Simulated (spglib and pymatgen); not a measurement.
This cell was written in a non-standard basis with a shifted origin.

```xyz
16
Lattice="-1.3047 2.0679 -5.8361 -0.8880 -10.9575 -5.0429 -4.7670 2.5144 3.3154" Properties=species:S:1:pos:R:3 pbc="T T T"
Ho    -3.5584    -8.3001    -3.3322
Ho    -5.2121    -3.4329    -6.3311
Ho    -2.1477    -8.4820    -7.0611
Ho    -4.0872    -1.7460    -2.8819
Ho    -5.6777     2.1907    -1.5400
Ho    -0.7310    -4.0785    -2.4685
In    -3.9626    -4.8465    -3.5125
In    -3.9736    -0.6216    -5.9997
In    -2.4586    -5.0404    -7.4878
In    -4.4710    -6.6016    -5.8961
In    -3.6642     1.2838    -3.6988
In    -1.4787    -6.2506    -4.7811
In    -2.1492    -3.1351    -5.1868
In    -2.5398    -8.1125   -10.3333
In    -3.3395     0.4260    -0.5693
In    -0.8556    -0.9781    -1.8379
```

Reduce this cell to its standard setting and name the space group.

Orthorhombic, point group mmm, Pearson symbol oS32; the primitive cell holds 16 atoms. Sites, in one of the equivalent choices of origin:

Space group Cmcm (No. 63); a = 9.795 Å, b = 8.014 Å, c = 10.308 Å, α = β = γ = 90.00°

```
atom  site  symmetry       x       y       z
----  ----  --------  ------  ------  ------
Ho      4c       m2m  0.0000  0.6214  0.2500
Ho      8e       2..  0.2037  0.0000  0.0000
In      4c       m2m  0.0000  0.0065  0.2500
In      8f       m..  0.0000  0.3081  0.0447
In      8g       ..m  0.2172  0.2917  0.2500
```

Structure: Materials Project mp-1188109, relaxed with DFT. Worked out with spglib and pymatgen to 0.01 Å.
